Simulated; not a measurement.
# What (BeTe)1(CuBr)3 [001] superlattice, started as zinc blende distorts into, part 2 of 3

Wanted: the energy along a soft mode of (BeTe)1(CuBr)3 [001] superlattice, started as zinc blende and the structure at the end.

DFT PBE, scalar-relativistic, plane waves, PAW.

So far. Step 4 (The mode frozen in, largest atomic shift 0.32 Å): The run ends at a pressure of 0.24 GPa, with forces up to 0.43 eV/Å. Step 5 (Energy along the mode, all amplitudes (two of the runs …): The lowest of the steps tried is at 0.32 Å, 3.01 meV/atom below the parent; the bottom of the well need not coincide with a step.

The structure was built from a prototype and need not be the compound's stable phase.

### 6. Relaxation from the frozen mode

Starting from the lowest point found, all atoms and the cell are let go, so that strain and other modes of the same symmetry can join in.

input.yaml

```yaml
crystal:
  lattice:
    - [2.8365710433, 2.8365710433, 0.0]
    - [-2.9198783072, 2.9198783072, 0.0]
    - [0.0, 0.0, 11.3558718091]
  atoms:
    - { symbol: Be, position: [0.0, 0.0774943837, 0.0041053265] }
    - { symbol: Br, position: [0.0, 0.499951943, 0.3818660114] }
    - { symbol: Br, position: [0.5, -0.0016884326, 0.6320044287] }
    - { symbol: Br, position: [0.0, 0.492028947, 0.8820627585] }
    - { symbol: Cu, position: [0.5, 0.5005313934, 0.2411571007] }
    - { symbol: Cu, position: [0.0, 0.0001233284, 0.4962096554] }
    - { symbol: Cu, position: [0.5, 0.4993966462, 0.7485152852] }
    - { symbol: Te, position: [0.5, 0.0005800445, 0.1140794336] }
kpoints:
  mp_grid: { grid: [8, 8, 4] }
hamiltonian:
  xc: pbe
scf:
  occupations: { method: gaussian, width: 0.01 }
output:
  forces: true
  stress: true
  eigenvalues: true
  write_density: true
  write_potential: true
  elf: true
  volumetric_format: npy
relax:
  adjacent_minimum: "off"
  f_tol: 0.002
  max_steps: 120
  cell: { stress_tol: 0.03 }
```

The run is started by

```bash
dft run input.yaml --threads 8 --pin off --max-ram 14336MiB --backend cpu --events-out ev --progress --plain --runs-dir out
```

Numbers of over 12 decimals in the logs are rounded to 6 here.

Log:

```text
[...]
Crystal: 8 atoms, lattice volume = 188.109 Å³
Basis set: ecut = 420 eV, 3665 PW (Γ), exchange–correlation on 54×60×160 points (8 copies of the dense FFT grid, shifted against one another)
Bands: 58, of which v1, the nominal top of the filled ones, is band 48 counted from 1 (47 counted from 0)
Symmetry: 2 space group operations
[...]
k-points: 90 of 256 (time reversal used)
[...]
SCF iter   1: F=—  HF=-35299.725877 eV  |F-HF|=—  |Δ(HF+E_count)|=         —  Δρ=2.23e-3  dr2=3.37e-2  ethr=1.77e-3  ⟨swp⟩=8.2  Hψ=22975  notcnv=0  defer=12
[...]
SCF iter  10: F=-35299.726978 eV  HF=-35299.726978 eV  |F-HF|=2.96e-8  |Δ(HF+E_count)|=   4.73e-7  Δρ=5.87e-6  dr2=6.13e-8  ethr=1.04e-10  ⟨swp⟩=14.3  Hψ=44481  notcnv=0
SCF 1 converged in 10 iterations: F = -35299.726978 eV  dr2 = 6.13e-8
[...]
relax step   1: F+E_penalty+E_count = -35299.72697796 eV  Δ(F+E_penalty+E_count) = +0.000e0 eV  max|allowed force component| = 4.236e-1 eV/Å  Δτ_max = 0.0000 Å  P = +0.244 GPa  Ω = 188.109 Å³  (10 SCF iters, dr2 threshold 1.00e-7 eV, accepted)
Crystal: 8 atoms, lattice volume = 190.531 Å³
Basis set: ecut = 420 eV, 3723 PW (Γ), exchange–correlation on 54×60×160 points (8 copies of the dense FFT grid, shifted against one another)
[...]
iter 1 solved again at ethr=3.43e-5 eV; its pass at ethr=3.10e-3 eV (dr2=3.29e-2 eV) is discarded
[...]
SCF iter   9: F=-35299.766173 eV  HF=-35299.766173 eV  |F-HF|=1.33e-7  |Δ(HF+E_count)|=   3.46e-7  Δρ=9.90e-6  dr2=2.01e-7  ethr=8.33e-10  ⟨swp⟩=9.8  Hψ=42407  notcnv=0
SCF 2 converged in 9 iterations: F = -35299.766173 eV  dr2 = 2.01e-7
[...]
relax step   2: F+E_penalty+E_count = -35299.76617276 eV  Δ(F+E_penalty+E_count) = -3.919e-2 eV  max|allowed force component| = 1.812e-1 eV/Å  Δτ_max = 0.1027 Å  P = +0.154 GPa  Ω = 190.531 Å³  energy of the carried Pulay correction = -6.371e-4 eV  (9 SCF iters, dr2 threshold 8.00e-7 eV, accepted)
Crystal: 8 atoms, lattice volume = 191.952 Å³
Basis set: ecut = 420 eV, 3745 PW (Γ), exchange–correlation on 54×60×160 points (8 copies of the dense FFT grid, shifted against one another)
[...]
SCF iter   8: F=-35299.783652 eV  HF=-35299.783652 eV  |F-HF|=5.64e-8  |Δ(HF+E_count)|=   5.35e-7  Δρ=9.20e-6  dr2=1.53e-7  ethr=8.33e-10  ⟨swp⟩=11.7  Hψ=43843  notcnv=0
SCF 3 converged in 8 iterations: F = -35299.783652 eV  dr2 = 1.53e-7
relax step   3: F+E_penalty+E_count = -35299.78365162 eV  Δ(F+E_penalty+E_count) = -1.748e-2 eV  max|allowed force component| = 1.864e-1 eV/Å  Δτ_max = 0.0767 Å  P = -0.043 GPa  Ω = 191.952 Å³  energy of the carried Pulay correction = -1.007e-3 eV  (8 SCF iters, dr2 threshold 8.00e-7 eV, accepted)
[...]
relax step   4: F+E_penalty+E_count = -35299.81040801 eV  Δ(F+E_penalty+E_count) = -2.676e-2 eV  max|allowed force component| = 1.542e-1 eV/Å  Δτ_max = 0.1934 Å  P = -0.290 GPa  Ω = 194.525 Å³  energy of the carried Pulay correction = -1.670e-3 eV  (9 SCF iters, dr2 threshold 8.00e-7 eV, accepted)
[...]
relax step   5: F+E_penalty+E_count = -35299.80551766 eV  Δ(F+E_penalty+E_count) = +4.890e-3 eV  max|allowed force component| = 1.279e-1 eV/Å  Δτ_max = 0.1017 Å  P = +0.318 GPa  Ω = 193.016 Å³  energy of the carried Pulay correction = -1.282e-3 eV  (9 SCF iters, dr2 threshold 8.00e-7 eV, rejected (line search))
[...]
relax step   6: F+E_penalty+E_count = -35299.81875723 eV  Δ(F+E_penalty+E_count) = -8.349e-3 eV  max|allowed force component| = 3.783e-2 eV/Å  Δτ_max = 0.0508 Å  P = -0.061 GPa  Ω = 194.101 Å³  energy of the carried Pulay correction = -1.562e-3 eV  (16 SCF iters, accepted)
[...]
relax step   7: F+E_penalty+E_count = -35299.81935706 eV  Δ(F+E_penalty+E_count) = -5.998e-4 eV  max|allowed force component| = 4.660e-3 eV/Å  Δτ_max = 0.0187 Å  P = -0.006 GPa  Ω = 194.203 Å³  energy of the carried Pulay correction = -1.588e-3 eV  (8 SCF iters, dr2 threshold 8.95e-8 eV, accepted)
[...]
relax step   8: F+E_penalty+E_count = -35299.81937306 eV  Δ(F+E_penalty+E_count) = -1.600e-5 eV  max|allowed force component| = 1.713e-3 eV/Å  Δτ_max = 0.0029 Å  P = +0.000 GPa  Ω = 194.204 Å³  energy of the carried Pulay correction = -1.588e-3 eV  (8 SCF iters, dr2 threshold 1.36e-9 eV, accepted)
[...]
SCF iter   1: F=—  HF=-35299.805981 eV  |F-HF|=—  |Δ(HF+E_count)|=         —  Δρ=5.55e-4  dr2=1.95e-5  ethr=5.54e-6  ⟨swp⟩=4.1  Hψ=36095  notcnv=0
eigensolver tolerance schedule: the retry pair's looser diagonalisation over-reported the residual by 271.22 of it (diagonalisation noise at 0.94 of the residual, at the tolerance the schedule requests for it); recorded, not acted on — ethr = c·dr2/N_el stays at c = 1.0e-1
[...]
SCF iter   2: F=—  HF=-35299.816926 eV  |F-HF|=—  |Δ(HF+E_count)|=   1.09e-2  Δρ=2.83e-4  dr2=4.87e-6  ethr=2.04e-8  ⟨swp⟩=2.7  Hψ=10589  notcnv=0
[...]
SCF iter  11: F=-35299.820734 eV  HF=-35299.820734 eV  |F-HF|=7.28e-12  |Δ(HF+E_count)|=  2.91e-11  Δρ=6.67e-8  dr2=7.56e-12  ethr=1.00e-12  ⟨swp⟩=6.5  Hψ=23882  notcnv=0
SCF 9 converged in 11 iterations: F = -35299.820734 eV  dr2 = 7.56e-12
relax step   9: F+E_penalty+E_count = -35299.82073444 eV  Δ(F+E_penalty+E_count) = -1.361e-3 eV  max|allowed force component| = 1.746e-3 eV/Å  Δτ_max = 0.0000 Å  P = -0.005 GPa  Ω = 194.204 Å³  stress off target by 9.93e-3 GPa  SCF on the basis re-selected at this cell (its energy is not comparable with the rows above)  (11 SCF iters)
basis re-selected at this cell: Δ(F+E_penalty+E_count) = -1.361e-3 eV, ΔP = -0.005 GPa vs the last step (what re-selecting the basis moved, of the pressure what is left beyond the Pulay correction that the steps carried, after the strain that the cell walked since its last selection, with what the two solves' SCF thresholds leave and, on support functions, any second-order correction that the steps lacked; it is no m [...]
SCF converged after 11 iterations
Free energy (F): -35299.820734 eV
[...]
Internal energy: -35299.820734 eV  (E = F + TS)
E sigma→0 (E₀):  -35299.820734 eV
Fermi energy:    6.922240 eV
[...]
--- Forces (eV/Å), atoms counted from 1 ---
  atom   1  Be     0.00035841    -0.00035841     0.00174564
  atom   2  Br    -0.00016907     0.00016907     0.00016317
  atom   3  Br    -0.00038934     0.00038934     0.00016094
  atom   4  Br    -0.00019369     0.00019369    -0.00089110
  atom   5  Cu    -0.00002140     0.00002140    -0.00069933
  atom   6  Cu     0.00024167    -0.00024167    -0.00042964
  atom   7  Cu     0.00052769    -0.00052769    -0.00014910
  atom   8  Te    -0.00035295     0.00035295     0.00009838
  max |Σ_I F_I| component: 1.33e-6 eV/Å
--- Stress (GPa, compression-positive) ---
       -0.005883       0.000449       0.003417
        0.000449      -0.005883      -0.003417
        0.003418      -0.003418      -0.003431
  P = ⅓ Tr σ = -0.0051 GPa (-0.051 kbar)
--- Band table (eV; the first three rows and the last of 90) ---
  k-point 0: bands = [... 44 lower, 5.8297, 6.1757, 6.1970, 6.4317, 7.3175, 8.7792, 9.1129, 9.6794, ... 6 higher]
  k-point 1: bands = [... 44 lower, 5.8628, 6.1156, 6.1287, 6.3848, 7.5887, 8.7679, 9.0844, 9.4454, ... 6 higher]
  k-point 2: bands = [... 44 lower, 5.9054, 6.0348, 6.0597, 6.3495, 7.9372, 8.6247, 9.0484, 9.2917, ... 6 higher]
  k-point 89: bands = [... 44 lower, 5.1263, 5.3145, 5.4529, 5.4547, 8.1264, 9.8826, 9.9453, 10.1580, ... 6 higher]
--- Relaxed structure (8 steps of the walk, 7 accepted, 1 SCFs on fresh bases) ---
  F+E_penalty+E_count = -35299.82073444 eV   max|allowed force component| = 1.746e-3 eV/Å   (the final SCF, on the basis selected at the relaxed cell)
  cell:  # Å, volume = 194.2037 Å³
    - [2.833610, 2.833610, 0.0]
    - [-3.013153, 3.013153, 0.111113]
    - [-0.216069, 0.216069, 11.380739]
  atoms:
    - { symbol: Be, position: [0.0, 0.163906, 0.022847] }
    - { symbol: Br, position: [0.0, 0.500996, 0.384561] }
    - { symbol: Br, position: [0.500000, -0.037459, 0.628139] }
    - { symbol: Br, position: [0.0, 0.475880, 0.869436] }
    - { symbol: Cu, position: [0.500000, 0.510353, 0.242730] }
    - { symbol: Cu, position: [0.0, -0.013436, 0.492641] }
    - { symbol: Cu, position: [0.500000, 0.439706, 0.738251] }
    - { symbol: Te, position: [0.500000, 0.028473, 0.121396] }
```

Elapsed: 2.5 min, on 8 threads of Intel Xeon Platinum 8488C (Sapphire Rapids), shared host; peak memory 1.3 GiB; 19 min of CPU time.

Relaxation path:

| step | energy less that of the first step (eV) | largest force component (eV/Å) | pressure (GPa) | volume (Å³) |
| --- | --- | --- | --- | --- |
| 1 | 0.0000 | 0.4236 | 0.24 | 188.11 |
| 2 | -0.0392 | 0.1812 | 0.15 | 190.53 |
| 3 | -0.0567 | 0.1864 | -0.04 | 191.95 |
| 4 | -0.0834 | 0.1542 | -0.29 | 194.53 |
| 5 | -0.0785 | 0.1279 | 0.32 | 193.02 |
| 6 | -0.0918 | 0.0378 | -0.06 | 194.10 |
| 7 | -0.0924 | 0.0047 | -0.01 | 194.20 |
| 8 | -0.0924 | 0.0017 | 0.00 | 194.20 |
| 9* | -0.0938 | 0.0017 | -0.01 | 194.20 |

Relaxation steps marked * repeat the geometry before them on a plane-wave basis chosen anew for their cell, so energy and pressure can jump there. Relaxation step 5 was tried and not accepted.

Forces are held to the 2 operations that the run works with; a distortion that breaks them can't arise in this run.

| cell as run | before | after | change |
| --- | --- | --- | --- |
| a (Å) | 4.012 | 4.007 | -0.1 % |
| b (Å) | 4.129 | 4.263 | +3.2 % |
| c (Å) | 11.356 | 11.385 | +0.3 % |
| α (°) | 90.00 | 86.97 | -3.4 % |
| volume (Å³/atom) | 23.51 | 24.28 | +3.2 % |

The atoms that moved most (Å, as changes of fractional coordinates times the final cell):

| atom | dx | dy | dz | length |
| --- | --- | --- | --- | --- |
| Be1 | -0.264 | 0.264 | 0.223 | 0.435 |
| Cu7 | 0.182 | -0.182 | -0.123 | 0.286 |
| Br4 | 0.051 | -0.051 | -0.146 | 0.163 |
| Br3 | 0.109 | -0.109 | -0.048 | 0.161 |
| Te8 | -0.086 | 0.086 | 0.086 | 0.149 |
| Cu6 | 0.042 | -0.042 | -0.042 | 0.072 |
| Cu5 | -0.030 | 0.030 | 0.019 | 0.046 |
| Br2 | -0.004 | 0.004 | 0.031 | 0.031 |

Numbers from this step:

```
pressure          : -0.005065 GPa
gap on the k-mesh : 0.7904 eV
volume per atom   : 24.28 Å³
```

Valence density in the bc plane at fractional x = 0.000, with atoms of Be and Br and Cu within 0.2 Å of it. It is the smooth field of the valence electrons, not physical close to the nuclei.

Values in e/Å³, 24 rows by 14 columns, each cell a mean:
```
 0  0  0  0  0  0  0  0  0  0  0  0  0  0
 0  0  0  0  1  1  1  1  1  1  0  0  0  0
 0  0  0  1  1  1  0  1  1  1  0  0  0  0
 0  0  0  0  1  1  1  1  1  1  0  0  0  0
 0  0  0  0  0  1  1  1  1  0  0  0  0  0
 0  0  0  0  0  0  0  0  0  0  0  0  0  0
 0  0  0  0  0  0  0  0  0  0  0  0  0  0
 0  0  0  0  0  0  0  0  0  0  0  0  0  0
 0  0  0  0  0  0  0  0  0  0  0  0  0  0
 0  0  0  0  0  0  0  0  0  0  0  0  0  0
 3  1  0  0  0  0  0  0  0  0  0  0  1  3
35 11  1  0  0  0  0  0  0  0  0  1  8 29
33 12  2  0  0  0  1  1  1  0  0  1  7 26
 2  1  0  0  1  1  1  1  1  1  1  0  1  2
 0  0  0  0  1  1  1  0  1  1  1  0  0  0
 0  0  0  0  1  1  1  1  1  1  1  0  0  0
 0  0  0  0  0  0  1  1  1  0  0  0  0  0
 0  0  0  0  0  0  0  0  0  0  0  0  0  0
 0  0  0  0  0  0  0  0  0  0  0  0  0  0
 0  0  0  0  0  0  0  0  0  0  0  0  0  0
 0  0  0  0  0  0  0  0  0  0  0  0  0  0
 0  0  0  0  0  0  0  0  0  0  0  0  0  0
 0  0  0  0  0  0  0  0  0  0  0  0  0  0
 0  0  0  0  0  0  0  0  0  0  0  0  0  0
```
Columns run along b (4.3 Å), rows up along c (11.4 Å). Atoms in or near the plane, at fractional coordinates: Be at (0.16, 0.02), Br at (0.50, 0.38), Br at (0.48, 0.87), Cu at (0.99, 0.49).

Electrostatic potential energy in the bc plane at fractional x = 0.000, with atoms of Be and Br and Cu within 0.2 Å of it. With pseudopotentials it is smooth inside the atoms' cores, unlike the true potential.

Ten even steps from '_' (-64 eV) to '@' (11 eV), each cell a mean:
```
%%##****%%%%%%@@@@@@@@@@@@@@
@@@@@@%%##++----**%%@@@@@@@@
@@@@@@%%++______..++%%@@@@@@
@@@@@@%%**..____..++%%@@@@@@
@@@@@@@@%%**====**%%@@@@@@@@
@@@@@@@@@@@@@@@@@@@@@@@@@@@@
@@@@@@@@@@@@@@@@@@@@@@@@@@@@
@@@@@@@@@@@@@@@@@@@@@@@@@@@@
@@@@@@@@@@@@@@@@@@@@@@@@@@@@
@@@@@@@@@@@@@@@@@@@@@@@@@@@@
++##%%@@@@@@@@@@@@@@@@%%##++
::--**@@@@@@@@@@@@@@@@##--::
::--**%%@@%%%%##%%@@@@##==::
**##%%@@%%==....::**%%%%##**
@@@@@@@@**..______--%%@@@@@@
@@@@@@@@%%==..__..++%%@@@@@@
@@@@@@@@@@%%######@@@@@@@@@@
@@@@@@@@@@@@@@@@@@@@@@@@@@@@
@@@@@@@@@@@@@@@@@@@@@@@@@@@@
@@@@@@@@@@@@@@@@@@@@@@@@@@@@
@@@@@@@@@@@@@@@@@@@@@@@@@@@@
@@%%%%%%@@@@@@@@@@@@@@@@@@@@
##++==++##%%@@@@@@@@@@@@@@@@
##==::--**%%@@@@@@@@@@@@@@@@
```
Columns run along b (4.3 Å; values clipped at the 3rd and 97th percentile), rows up along c (11.4 Å). Atoms in or near the plane, at fractional coordinates: Be at (0.16, 0.02), Br at (0.50, 0.38), Br at (0.48, 0.87), Cu at (0.99, 0.49).

ELF in the bc plane at fractional x = 0.000, with atoms of Be and Br and Cu within 0.2 Å of it. It is the smooth field of the valence electrons, not physical close to the nuclei.

Values, 24 rows by 14 columns, each cell a mean:
```
0.10 0.11 0.29 0.60 0.81 0.83 0.81 0.77 0.72 0.59 0.33 0.11 0.07 0.10
0.12 0.34 0.67 0.84 0.89 0.83 0.70 0.73 0.85 0.87 0.74 0.42 0.11 0.05
0.08 0.34 0.68 0.83 0.84 0.39 0.07 0.10 0.52 0.90 0.87 0.68 0.22 0.04
0.04 0.25 0.61 0.80 0.84 0.50 0.15 0.13 0.48 0.87 0.84 0.66 0.23 0.03
0.02 0.11 0.39 0.65 0.80 0.83 0.77 0.74 0.79 0.78 0.65 0.40 0.11 0.02
0.01 0.02 0.09 0.25 0.44 0.57 0.63 0.62 0.55 0.41 0.23 0.08 0.02 0.01
0.01 0.01 0.02 0.04 0.08 0.13 0.17 0.16 0.12 0.06 0.03 0.01 0.01 0.01
0.02 0.02 0.02 0.01 0.02 0.02 0.03 0.03 0.02 0.02 0.01 0.02 0.02 0.02
0.07 0.06 0.05 0.03 0.02 0.01 0.01 0.01 0.01 0.02 0.03 0.05 0.06 0.07
0.12 0.12 0.11 0.08 0.05 0.02 0.01 0.01 0.02 0.05 0.09 0.11 0.12 0.12
0.23 0.19 0.16 0.14 0.11 0.09 0.09 0.09 0.09 0.11 0.14 0.16 0.19 0.22
0.70 0.41 0.19 0.14 0.20 0.36 0.46 0.47 0.38 0.23 0.15 0.18 0.35 0.65
0.68 0.40 0.17 0.18 0.48 0.75 0.81 0.82 0.78 0.60 0.26 0.15 0.31 0.60
0.22 0.17 0.15 0.43 0.80 0.80 0.53 0.43 0.66 0.85 0.64 0.24 0.15 0.20
0.13 0.14 0.28 0.65 0.85 0.54 0.07 0.01 0.16 0.74 0.81 0.53 0.20 0.13
0.07 0.10 0.28 0.60 0.80 0.74 0.46 0.32 0.51 0.80 0.78 0.56 0.22 0.09
0.02 0.03 0.11 0.32 0.57 0.75 0.82 0.84 0.82 0.75 0.58 0.32 0.10 0.03
0.01 0.01 0.02 0.07 0.17 0.32 0.44 0.49 0.46 0.35 0.20 0.08 0.02 0.01
0.02 0.02 0.02 0.02 0.03 0.05 0.08 0.09 0.09 0.06 0.03 0.02 0.02 0.02
0.06 0.07 0.07 0.06 0.05 0.04 0.03 0.03 0.03 0.02 0.02 0.02 0.03 0.05
0.18 0.21 0.21 0.18 0.13 0.08 0.04 0.02 0.02 0.02 0.02 0.04 0.08 0.12
0.33 0.32 0.27 0.23 0.19 0.13 0.07 0.03 0.02 0.02 0.03 0.08 0.17 0.26
0.24 0.11 0.04 0.04 0.07 0.13 0.12 0.07 0.04 0.02 0.04 0.10 0.22 0.30
0.09 0.01 0.00 0.03 0.21 0.42 0.44 0.36 0.25 0.11 0.05 0.07 0.15 0.21
```
Columns run along b (4.3 Å), rows up along c (11.4 Å). Atoms in or near the plane, at fractional coordinates: Be at (0.16, 0.02), Br at (0.50, 0.38), Br at (0.48, 0.87), Cu at (0.99, 0.49).

The distorted start has space group Pm; the relaxation ends in Pm.

### 7. The new phase in its own primitive cell

The relaxed structure is symmetrised, reduced to its primitive cell and relaxed tightly, as its phonons need.

input.yaml

```yaml
crystal:
  lattice:
    - [4.2626900563, 0.0, 0.0]
    - [0.0, 4.0073303817, 0.0]
    - [-0.6021192325, 0.0, 11.3689067995]
  atoms:
    - { symbol: Be, position: [0.1639059164, 0.0, 0.9771527799] }
    - { symbol: Br, position: [0.5009959767, 0.0, 0.6154390086] }
    - { symbol: Br, position: [0.9625406894, 0.5, 0.3718608602] }
    - { symbol: Br, position: [0.4758796701, 0.0, 0.130564402] }
    - { symbol: Cu, position: [0.5103525608, 0.5, 0.7572704614] }
    - { symbol: Cu, position: [0.9865639878, 0.0, 0.5073591933] }
    - { symbol: Cu, position: [0.4397064167, 0.5, 0.261748937] }
    - { symbol: Te, position: [0.0284730356, 0.5, 0.8786043576] }
kpoints:
  mp_grid: { grid: [6, 6, 2] }
hamiltonian:
  xc: pbe
scf:
  occupations: { method: fixed }
output:
  forces: true
  stress: true
  eigenvalues: true
relax:
  adjacent_minimum: "off"
  f_tol: 0.001
  max_steps: 60
  cell: { stress_tol: 0.01 }
```

Log:

```text
[...]
Crystal: 8 atoms, lattice volume = 194.204 Å³
Basis set: ecut = 420 eV, 3797 PW (Γ), exchange–correlation on 60×54×160 points (8 copies of the dense FFT grid, shifted against one another)
Bands: 58, of which v1, the nominal top of the filled ones, is band 48 counted from 1 (47 counted from 0)
Symmetry: 2 space group operations
[...]
k-points: 32 of 72 (time reversal used)
[...]
- [-0.601475, 0, 11.366737]
  atoms:
    - { symbol: Be, position: [0.163854, 0, 0.977108] }
    - { symbol: Br, position: [0.501000, 0, 0.615448] }
    - { symbol: Br, position: [0.962490, 0.500000, 0.371860] }
    - { symbol: Br, position: [0.475809, 0, 0.130551] }
    - { symbol: Cu, position: [0.510467, 0.500000, 0.757294] }
    - { symbol: Cu, position: [0.986582, 0, 0.507368] }
    - { symbol: Cu, position: [0.439655, 0.500000, 0.261732] }
    - { symbol: Te, position: [0.028561, 0.500000, 0.878640] }
[key lines of the parts left out:]
SCF converged after 8 iterations
Free energy (F): -35299.817789 eV
Fermi energy:    6.527409 eV
P = ⅓ Tr σ = 0.0002 GPa (0.002 kbar)
```

It took 20 s on 8 threads; peak memory 0.96 GiB; 2.4 min of CPU time.

Little changed from the start: no atom moved by 0.005 Å and no cell edge by 0.1 %.

Numbers from this step:

```
pressure           : 2.38e-4 GPa
gap on the k-mesh  : 0.7911 eV
volume per atom    : 24.27 Å³
direct gap on mesh : 0.8861 eV
```

The largest force component left is 0.51 meV/Å and the pressure is 0.000 GPa, within the tolerances set. The cell now holds 24.27 Å³/atom.

(Part 2 of 3 ends here.)

[Logs are printed without paths, hosts, clocks, repeated set-up lines and the standing remarks that a program may print on its own settings, such as how far it seeks lower states.]

[Hosts, paths, dates, database ids (printed as entryN), source tags and the programs' standing remarks are cut or masked in the printed files.]
